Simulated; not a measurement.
Input and output of a self-consistent single point for a (110) slab of Cr (cut from a parent of space group no. 229; 5 atoms in the cell) (unnamed code).

Level of theory: PBE (plane waves, PAW; the unnamed code).

```xyz
5
Lattice="2.4867 0.0000 0.0000 -3.3156 2.3445 0.0000 0.0000 0.0000 22.1214" Properties=species:S:1:pos:R:3 pbc="T T T"
Cr    -2.4867     1.7583     7.0000
Cr     1.6578     0.5861     9.0304
Cr    -2.4867     1.7583    11.0607
Cr     1.6578     0.5861    13.0911
Cr    -2.4867     1.7583    15.1214
```
Moments meant for the start (each program seeds them in its own way; μB, in the order of the atoms Cr Cr Cr Cr Cr): 3.0 3.0 3.0 3.0 3.0.

Reference input (self-consistent single point, DFT, PBE, plane waves, default PAW files): basis.ecutwfc = 420 eV; kpoints.mp_grid.grid = 10 10 1; hamiltonian.xc = pbe; hamiltonian.pseudopotentials = {kind: paw} (the program's default PAW files); magnetization.spin_polarized = true; scf.occupations.method = fermi_dirac; scf.occupations.width = 0.1 eV. This run's input differs from it in these lines:

Input for the unnamed code:
```diff
@@ -14,3 +14,3 @@
 kpoints:
-  mp_grid: { grid: [10, 10, 1] }
+  mp_grid: { grid: [36, 36, 1] }
 hamiltonian:
```

Output, abridged:

```
SCF iter   1: F=—  HF=-16900.906374 eV  |F-HF|=—  |Δ(HF+E_count)|=         —  Δρ=2.10e-1 (↑2.10e-1 ↓9.60e-2)  dr2=3.18e1  dr2_m=2.50e1  M=1.862 μB ∫|m|=1.864 μB  β_m=0.30  ethr=3.10e-3  ⟨swp⟩=10.2  Hψ=163293  notcnv=0  defer=25
Mixer restart at iter 1: flushing history
all-band conjugate gradients solve this SCF's bands
preconditioner: auto → LDOS
spin=Collinear: LDOS preconditioning applied to the charge; magnetization (m = ρ↑ − ρ↓) channel mixes plain (no charge-response kernel on spin).
   [... lines left out ...]
SCF iter  14: F=—  HF=-16886.297906 eV  |F-HF|=—  |Δ(HF+E_count)|=   1.71e-9  Δρ=5.67e-7 (↑5.31e-7 ↓5.67e-7)  dr2=1.27e-9  dr2_m=1.34e-10  M=-0.000 μB ∫|m|=0.000 μB  β_m=0.86  ethr=6.97e-12  ⟨swp⟩=2.9  Hψ=68750  notcnv=0  defer=312
SCF iter  15: F=-16886.297906 eV  HF=-16886.297906 eV  |F-HF|=1.60e-9  |Δ(HF+E_count)|=   1.04e-9  Δρ=4.91e-7 (↑4.91e-7 ↓4.05e-7)  dr2=1.78e-9  dr2_m=8.54e-12  M=-0.000 μB ∫|m|=0.000 μB  ethr=1.81e-12  ⟨swp⟩=6.8  Hψ=139156  notcnv=0
SCF 1 converged in 15 iterations: F = -16886.297906 eV  dr2 = 1.78e-9
WARN: the starting moments were not kept: the SCF closed with an absolute magnetisation of 1.5e-5 μB, where they sum to 15 μB in size (5 sites) …
   [... lines left out ...]
Absolute magnetization: 0.0000 μB (∫|ρ↑−ρ↓|, with the PAW one-centre terms)
Free energy (F): -16886.297906 eV
Fermi energy:    6.164821 eV
   [... lines left out ...]
  atom   5  Cr     0.00000000     0.00000000    -0.65999039
--- Stress (GPa, compression-positive) ---
       -6.431334       0.177543       0.000000
        0.177543      -6.305792       0.000000
        0.000000       0.000000      -4.309485
  P = ⅓ Tr σ = -5.6822 GPa (-56.822 kbar)
  The stress holds the Pulay correction. Without it, at fixed plane waves, as pw.x and ABINIT print it: P = -5.7187 GPa
```

The run converged in 15 iterations. 

The starting cell has typed, rounded lattice constants, without a prior relaxation at this level. The slab is cut from that crystal, and its faces are unrelaxed. Its lattice was rescaled by up to half a per cent. The starting moments vanished: the run ended non-magnetic, which need not be the lowest state. The program warned that a starting moment was not kept.

These are the values that this program gave, and no reference: magnetic slabs can end in a higher state.

Cost on one core of a shared machine: roughly 6 min.
